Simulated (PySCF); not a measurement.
Gas-phase reaction: WOCl4 + 2 O = WO3 + 2 Cl2

Energies from PySCF (xtb for GFN2), thermal terms from the rigid-rotor harmonic-oscillator model, ideal gas at 1 bar. † marks an energy on the PBE0/def2-TZVP geometry and frequencies; other levels use their own. MP2 and CCSD(T) freeze the core. Open shells (unrestricted): O (multiplicity 3, electronic degeneracy 9); the rest are closed-shell singlets. GFN2 has no spin-polarisation term. Spin-orbit splitting is ignored; it lowers the true energy and changes the entropy of O. W: scalar-relativistic def2 core potential, no spin-orbit coupling. MP2 isn't extrapolated to the basis-set limit; its ΔH°(298 K) is -159.7 kJ in def2-SVP and -221.5 kJ in def2-TZVPP. CCSD(T) isn't extrapolated to the basis-set limit. The harmonic model lacks anharmonicity and excited electronic states, which grow with temperature; levels with a mode under 35 cm⁻¹ are left out. Soft modes under 120 cm⁻¹ make the harmonic entropy rough for WOCl4. Warning, large T1 diagnostic: WO3, WOCl4 (CCSD(T)/def2-SVP†).

```csv
level,"ΔE electronic, kJ","ΔH°(298 K), kJ","ΔS°(298 K), J/K","ΔG°(2500 K), kJ"
BLYP/def2-TZVP†,-304,-302,22,-285
CCSD(T)/def2-SVP†,-106,-104,22,-87
GFN2-xTB,-708,-710,24,-709
MP2/def2-TZVPP†,-224,-221,22,-205
PBE/def2-TZVP†,-301,-298,22,-282
PBE0/def2-QZVP†,-189,-187,22,-170
PBE0/def2-TZVP,-181,-178,22,-162
r2SCAN/def2-TZVP†,-179,-177,22,-160
LDA/def2-TZVP†,-397,-395,22,-379
ωB97M-V/def2-TZVP†,-185,-183,22,-166
```
ΔH° is lowest at GFN2-xTB and highest at CCSD(T)/def2-SVP†. No reference value is set beside these.
